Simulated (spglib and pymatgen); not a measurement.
# Ba5Y8Mn4O21 structure problem

```cif
data_Ba10Mn8O42Y16
_chemical_formula_sum 'Ba10 Y16 Mn8 O42'
_space_group_name_H-M_alt 'I4/m'
_space_group_IT_number 87
_space_group_name_Hall '-I 4'
_cell_length_a 14.04550
_cell_length_b 14.04550
_cell_length_c 5.81390
_cell_angle_alpha 90.000
_cell_angle_beta 90.000
_cell_angle_gamma 90.000
loop_
_atom_site_label
_atom_site_type_symbol
_atom_site_symmetry_multiplicity
_atom_site_Wyckoff_symbol
_atom_site_fract_x
_atom_site_fract_y
_atom_site_fract_z
_atom_site_occupancy
Ba1 Ba 2 a 0.00000 0.00000 0.00000 1
Ba2 Ba 8 h 0.46630 0.13920 0.00000 1
Y1 Y 8 h 0.16990 0.24880 0.00000 1
Y2 Y 8 h 0.14070 0.08970 0.50000 1
Mn1 Mn 8 h 0.24810 0.04030 0.00000 1
O1 O 2 b 0.00000 0.00000 0.50000 1
O2 O 8 h 0.03840 0.37270 0.00000 1
O3 O 16 i 0.04800 0.17740 0.25110 1
O4 O 16 i 0.25610 0.14950 0.25090 1
```

### Question
Treat the ions as point charges Ba +2, Y +3, Mn +2, O -2: what are the Madelung potentials and the lattice sum per formula unit?

### Answer
Ewald energy -984.03 eV per Ba5Y8Mn4O21 (-94945 kJ/mol). Potentials: Ba (2a) -16.65 V, Ba (8h) -18.39 V, Y (8h at 0.170, 0.249, 0.000) -30.18 V, Y (8h at 0.141, 0.090, 0.500) -29.94 V, Mn (8h) -23.98 V, O (2b) 22.16 V, O (8h) 18.51 V, O (16i at 0.048, 0.177, 0.251) 21.30 V, O (16i at 0.256, 0.149, 0.251) 21.33 V (zero of potential: the cell average). This is the point-charge term alone, without repulsion, polarisation or covalency.

Coordinates from mp-1199104 of the Materials Project (computed, not measured). Analysis: spglib and pymatgen, 0.01 Å.
